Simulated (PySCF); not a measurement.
Gas-phase reaction: 2 vinylsilane + 3 Si₂H₆ → 4 CH₃SiH₂ + 2 Si₂H₅

Computed with PySCF and rigid-rotor harmonic-oscillator thermochemistry at 1 bar. † marks an energy on the PBE0/def2-TZVP geometry and frequencies; other levels use their own. MP2 and CCSD(T) freeze the core. Open shells (unrestricted): CH₃SiH₂ (multiplicity 2), Si₂H₅ (multiplicity 2); the rest are closed-shell singlets. B3LYP is the form with VWN-RPA correlation. CH₃SiH₂, Si₂H₅: computed as isolated molecules; such fragments, hydroxides, amides, oligomers or adducts are transient or little studied in the gas. MP2 isn't extrapolated to the basis-set limit. CCSD(T) isn't extrapolated to the basis-set limit.

| level | ΔH°(298 K), kJ |
|---|---|
| B3LYP/def2-TZVP† | ___ |
| CCSD(T)/def2-TZVPP† | 605 |
| MP2/def2-SVP† | 562 |
| MP2/def2-TZVPP† | 589 |
| PBE/def2-SVP | 546 |
| PBE/def2-TZVP† | ___ |
| PBE0/def2-QZVP† | 527 |
| PBE0/def2-TZVP | 530 |
| r2SCAN/def2-TZVP† | 513 |
| LDA/def2-TZVP† | ___ |
| ωB97X-V/def2-TZVP† | ___ |

**Question.** Fill in the missing entries.

**Answer.** 
- B3LYP/def2-TZVP†, ΔH°(298 K), kJ: 580
- PBE/def2-TZVP†, ΔH°(298 K), kJ: 538
- LDA/def2-TZVP†, ΔH°(298 K), kJ: 607
- ωB97X-V/def2-TZVP†, ΔH°(298 K), kJ: 627
